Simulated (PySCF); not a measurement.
Gas-phase reaction: InF3 + 2 InCl3 → 3 Cl2 + 3 InF

Computed with PySCF (xtb for GFN2) and rigid-rotor harmonic-oscillator thermochemistry at 1 bar. † marks an energy on the PBE0/def2-TZVP geometry and frequencies; other levels use their own. CCSD(T) freezes the core. All species are closed-shell singlets. In: scalar-relativistic def2 core potential, no spin-orbit coupling. CCSD(T) isn't extrapolated to the basis-set limit.

GFN2-xTB gives ΔH°(298 K) = 315 kJ.

**Question.** What do CCSD(T)/def2-TZVPP†, PBE/def2-SVP, BLYP/def2-TZVP† give?

**Answer.** CCSD(T)/def2-TZVPP†: 858 kJ; PBE/def2-SVP: 800 kJ; BLYP/def2-TZVP†: 647 kJ. For scale, ΔH°(298 K) is 315 kJ at this level, 847 kJ at ωB97M-V/def2-TZVP†, and runs from 315 to 1035 kJ over the 18 levels computed († marks an energy on the PBE0/def2-TZVP geometry).
